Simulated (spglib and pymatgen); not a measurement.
LiH₄CSNO₂: one structure

The cell below is in an arbitrary setting: basis, origin, orientation and order of atoms are not standard.

```
LiH4CSNO2
1.0
    4.61115    -3.60587    -0.64408
    0.29420    -7.71304    -8.55653
   -0.59742     1.53493   -12.87047
C H Li N O S
4 16 4 4 8 4
Cartesian
  2.46944  -5.47028 -16.40575
  2.59862  -1.35090 -11.62109
  0.21549  -0.02119  -4.81125
  0.08630  -4.14057  -9.59592
  0.82171  -4.49894 -12.75468
  2.91284  -3.90270  -9.73462
  1.26653  -1.05980  -1.90202
  4.48880  -7.61026  -6.45971
  0.65060  -2.80963  -5.12813
  1.86321  -0.99252  -8.46232
  2.01582  -5.96660  -6.44451
  3.29470  -6.14260 -12.76988
  1.58460  -5.91749  -7.96411
  3.40469  -3.02201  -2.53090
  2.63175  -4.21676  -3.21840
  4.00138  -2.95473  -9.09120
  2.27305  -8.50788 -15.45517
  1.99195  -8.82194  -8.93895
  0.70608  -4.69663 -14.31836
 -0.22791  -1.58876 -11.48238
  4.16883  -5.49868  -8.07868
  0.50343  -2.09850 -14.04366
  3.12725  -3.59865 -13.78240
  2.18150  -3.39297  -7.17334
  3.77810  -3.34761  -5.92395
  3.51798  -5.74972 -15.93714
  4.27254  -6.87367  -9.56558
  3.02353  -2.22367 -12.29551
  3.39574  -3.70979  -8.90600
  2.84941  -3.81644  -2.35273
  0.43294  -3.20995  -5.99381
  1.05333  -4.09973 -13.62543
  3.90034  -5.38755 -12.95509
  1.63160  -1.39173  -7.59158
  1.08527  -1.49838  -1.03831
  2.19708  -5.52801  -7.30822
  0.72271  -5.35548 -10.50101
  1.97366  -8.16179 -12.75607
  2.25641  -7.84903 -19.27252
  1.00547  -5.04271 -17.01747
```

What is the symmetry of this crystal? Give space group, standard cell and sites.

Orthorhombic, point group mmm, Pearson symbol oP40; the primitive cell holds 40 atoms. Sites, in one of the equivalent choices of origin:

Space group Pnma (No. 62); a = 5.8890 Å, b = 8.3815 Å, c = 9.9051 Å, α = β = γ = 90.00°

```tsv
atom	site	symmetry	x	y	z
Li	4c	.m.	0.1151	0.2500	0.2869
H	8d	1	0.3129	0.0715	0.0911
H	8d	1	0.1529	0.0169	0.7306
C	4c	.m.	0.0408	0.7500	0.0320
S	4c	.m.	0.1870	0.2500	0.8721
N	4c	.m.	0.2994	0.2500	0.4598
O	8d	1	0.3416	0.0889	0.1873
```

Structure: Materials Project mp-1203010, relaxed with DFT. Worked out with spglib and pymatgen to 0.01 Å.
